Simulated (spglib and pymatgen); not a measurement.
Data:

```yaml
crystal:
  lattice:
    - [3.56117, 0.00000, 0.00000]
    - [0.00000, 3.56117, 0.00000]
    - [0.00000, 0.00000, 7.02259]
  atoms:
    - { symbol: Ti, position: [0.00000, 0.00000, 0.50000] }
    - { symbol: Al, position: [0.00000, 0.00000, 0.00000] }
    - { symbol: Ni, position: [0.50000, 0.50000, 0.00000] }
    - { symbol: Ni, position: [0.50000, 0.50000, 0.50000] }
    - { symbol: Ni, position: [0.50000, 0.00000, 0.24692] }
    - { symbol: Ni, position: [0.50000, 0.00000, 0.75308] }
    - { symbol: Ni, position: [0.00000, 0.50000, 0.24692] }
    - { symbol: Ni, position: [0.00000, 0.50000, 0.75308] }
```

Q: What is the symmetry of this crystal? Give space group, standard cell and sites.

A: Tetragonal, point group 4/mmm, Pearson symbol tP8; the primitive cell holds 8 atoms. Sites, in one of the equivalent choices of origin:

Space group P4/mmm (No. 123); a = 3.5612 Å, b = 3.5612 Å, c = 7.0226 Å, α = 90.00°, β = 90.00°, γ = 90.00°

```tsv
atom	site	symmetry	x	y	z
Ti	1b	4/mmm	0.0000	0.0000	0.5000
Al	1a	4/mmm	0.0000	0.0000	0.0000
Ni	1c	4/mmm	0.5000	0.5000	0.0000
Ni	1d	4/mmm	0.5000	0.5000	0.5000
Ni	4i	2mm.	0.0000	0.5000	0.2469
```

The structure is the DFT-relaxed one (GGA, GGA+U or r2SCAN) of Materials Project entry mp-1217044. Worked out with spglib and pymatgen to 0.01 Å.
